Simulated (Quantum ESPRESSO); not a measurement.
NaScTl$_{2}$F$_{6}$: field gradients at the nuclei

```xyz
10
Lattice="0.0000 4.3757 4.3757 4.3757 0.0000 4.3757 4.3757 4.3757 0.0000" Properties=species:S:1:pos:R:3 pbc="T T T"
Na     4.3757     4.3757     4.3757
Sc     0.0000     0.0000     0.0000
Tl     2.1879     2.1879     2.1879
Tl     6.5636     6.5636     6.5636
F      2.0403     4.3757     4.3757
F      6.7111     4.3757     4.3757
F      4.3757     2.0403     4.3757
F      4.3757     6.7111     4.3757
F      4.3757     4.3757     2.0403
F      4.3757     4.3757     6.7111
```
The geometry is a computed Materials Project entry, not a measured one. It is NaScTl2F6 in Fm-3m; whether this form has been observed was not checked. Stability against distortions was not tested. The run has no spin polarisation.

Computed: field gradients by a PBE PAW density (pw.x of a modified build of Quantum ESPRESSO, JTH datasets) with the all-electron reconstruction of Petrilli and co-workers, 30 Ha, k-mesh 5×5×5 through Γ.

```tsv
site	site symmetry	Vzz (10²¹ V/m²)	η_Q	∣C_Q∣ (MHz)
Na (atom 1)	m-3m	0	–	0 (²³Na)
Sc (atom 2)	m-3m	0	–	0 (⁴⁵Sc)
Tl (atoms 3, 4)	-43m	0	–	–
F (atoms 5, 6, 7, 8, 9, 10)	4mm	1.86	0.00	–
```

Quadrupole moments taken as inputs (sizes, barn, from the tables of PySCF and pymatgen): ²³Na 0.104, ⁴⁵Sc 0.22.

Principal values are ordered |Vxx| ≤ |Vyy| ≤ |Vzz|, η = (Vxx − Vyy)/Vzz, and C_Q = eQVzz/h is given by its size. Cores are frozen. Against all-electron runs on small test molecules, this scheme's |Vzz| missed by −6 to +4 % (−29 % in KF) on F.
